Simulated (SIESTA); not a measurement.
Worked example: self-consistent single point of GaSb (R3m, 2 atoms in the cell) in SIESTA.

Level of theory: GGA PBEsol, numerical atomic orbitals TZP, PseudoDojo PBEsol standard norm-conserving potentials (rewritten from UPF to PSML) (SIESTA).

```
GaSb
1.0
    0.00000     3.06525     3.06525
    3.06525     0.00000     3.06525
    3.06525     3.06525     0.00000
Ga Sb
1 1
Cartesian
  0.02887   0.02887   0.02887
  1.53262   1.53262   1.53262
```

Reference input (self-consistent single point, DFT, GGA PBEsol, numerical atomic orbitals TZP, PseudoDojo PBEsol standard norm-conserving potentials (rewritten from UPF to PSML)): XC.functional = GGA; XC.authors = PBEsol; potentials = PseudoDojo PBEsol standard; PAO.BasisSize = TZP; PAO.EnergyShift = 0.01 Ry; MeshCutoff = 300 Ry; kgrid.MonkhorstPack = 6 6 6; OccupationFunction = FD; ElectronicTemperature = 0.02 eV; MaxSCFIterations = 150; SCF.Mixer.Method = Broyden; SCF.Mixer.Weight = 0.1. This run's input differs from it in these lines:

```diff
@@ -28,8 +28,9 @@
 %block kgrid.MonkhorstPack
-    6   0   0  0.0
-    0   6   0  0.0
-    0   0   6  0.0
+   10   0   0  0.0
+    0  10   0  0.0
+    0   0  10  0.0
 %endblock kgrid.MonkhorstPack
-OccupationFunction           FD
-ElectronicTemperature        0.02 eV
+OccupationFunction           MP
+OccupationMPOrder            1
+ElectronicTemperature        0.1 eV
```

Output, abridged:

```
        iscf     Eharris(eV)        E_KS(eV)     FreeEng(eV)     dDmax    Ef(eV) dHmax(eV)
   scf:    1    -4546.356182    -4545.586080    -4545.586048  1.387922 -3.329150  3.205072
   scf:    2    -4545.679984    -4545.633574    -4545.633572  0.038191 -3.387742  2.733453
   scf:    3    -4545.857403    -4545.761831    -4545.761778  0.181545 -3.684699  0.247917
   scf:    4    -4545.763172    -4545.762524    -4545.762471  0.006172 -3.689357  0.146661
   scf:    5    -4545.763641    -4545.763226    -4545.763167  0.006275 -3.682650  0.051232
   scf:    6    -4545.763304    -4545.763266    -4545.763206  0.002131 -3.672887  0.048872
   scf:    7    -4545.763335    -4545.763305    -4545.763247  0.003753 -3.666267  0.001679
   scf:    8    -4545.763305    -4545.763305    -4545.763247  0.000069 -3.666263  0.000455
   scf:    9    -4545.763305    -4545.763305    -4545.763247  0.000010 -3.666259  0.000471
SCF Convergence by DM+H criterion
max |DM_out - DM_in|         :     0.0000097037
max |H_out - H_in|      (eV) :     0.0004714890
SCF cycle converged after 9 iterations

Using DM_out to compute the final energy and forces

siesta: E_KS(eV) =            -4545.7633

siesta: E_KS - E_eggbox =     -4545.7633

siesta: Atomic forces (eV/Ang):
     1   -0.243833   -0.243833   -0.243832
     2    0.244294    0.244294    0.244294
   Tot    0.000462    0.000462    0.000462
   Max    0.244294
   Res    0.244063    sqrt( Sum f_i^2 / 3N )
   Max    0.244294    constrained

Stress tensor Voigt[x,y,z,yz,xz,xy] (kbar):       -0.94       -0.94       -0.94       -7.59       -7.59       -7.59
(Free)E + p*V (eV/cell)    -4545.7294
Target enthalpy (eV/cell)    -4545.7632

siesta: Program's energy decomposition (eV):
siesta: FreeEng =     -4545.763247

   [... lines left out ...]
siesta:    -0.000587   -0.004739   -0.004739
siesta:    -0.004739   -0.000587   -0.004739
siesta:    -0.004739   -0.004739   -0.000587

siesta: Cell volume =         57.600692 Ang**3

siesta: Pressure (static):
siesta:                Solid            Molecule  Units
siesta:           0.00000639         -0.00006300  Ry/Bohr**3
siesta:           0.00058701         -0.00578465  eV/Ang**3
siesta:           0.94048647         -9.26803430  kBar
```

The run converged in 9 iterations. Against the reference run the free energy drops by 15.2 meV/atom, the pressure hardly changes (0.19 to 0.09 GPa) and the largest force moves little (0.414 to 0.423 eV/Å).

The starting cell has typed, rounded lattice constants, without a prior relaxation at this level. Its lattice was rescaled by up to half a per cent. One atom was moved a little off its site on purpose. Values carry the incompleteness of an atom-centred basis. The run gives no clean gap (levels at the Fermi energy touch, overlap or are partly filled at this smearing), which alone does not show that the compound is a metal.

Cost on one core of a shared machine: roughly 70 s.
